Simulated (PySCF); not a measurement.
Gas-phase reaction: CH2FCF3 + 6 CH3 ⇌ 2 CH2CF2 + 4 CH4

Computed with PySCF and rigid-rotor harmonic-oscillator thermochemistry at 1 bar. † marks an energy on the PBE0/def2-TZVP geometry and frequencies; other levels use their own. Open shells (unrestricted): CH3 (multiplicity 2); the rest are closed-shell singlets. The harmonic model lacks anharmonicity and excited electronic states, which grow with temperature; levels with a mode under 35 cm⁻¹ are left out. Internal rotation in CH2FCF3 is treated as a harmonic vibration of one conformer, which makes the entropy rough.

ΔH° and ΔS° at 298 K: BLYP/def2-TZVP† -962 kJ, -210 J/K; HF/def2-TZVP† -579 kJ, -210 J/K; PBE/def2-SVP -1015 kJ, -214 J/K; r2SCAN/def2-TZVP† -874 kJ, -210 J/K; LDA/def2-TZVP† -1160 kJ, -210 J/K; ωB97M-V/def2-TZVP† -979 kJ, -210 J/K.

With the heat capacities included, give log10 K (1 bar) at 600, 1000, 1200, 1400, 2000 K from BLYP/def2-TZVP†, HF/def2-TZVP†, PBE/def2-SVP, r2SCAN/def2-TZVP†, LDA/def2-TZVP†, ωB97M-V/def2-TZVP†.


```tsv
T (K)	BLYP/def2-TZVP†	HF/def2-TZVP†	PBE/def2-SVP	r2SCAN/def2-TZVP†	LDA/def2-TZVP†	ωB97M-V/def2-TZVP†
600	72.2	38.9	76.6	64.6	89.5	73.7
1000	38.1	18.1	40.7	33.5	48.4	39.0
1200	29.5	12.9	31.6	25.7	38.2	30.3
1400	23.4	9.1	25.2	20.1	30.8	24.1
2000	12.4	2.4	13.7	10.1	17.6	12.9
```
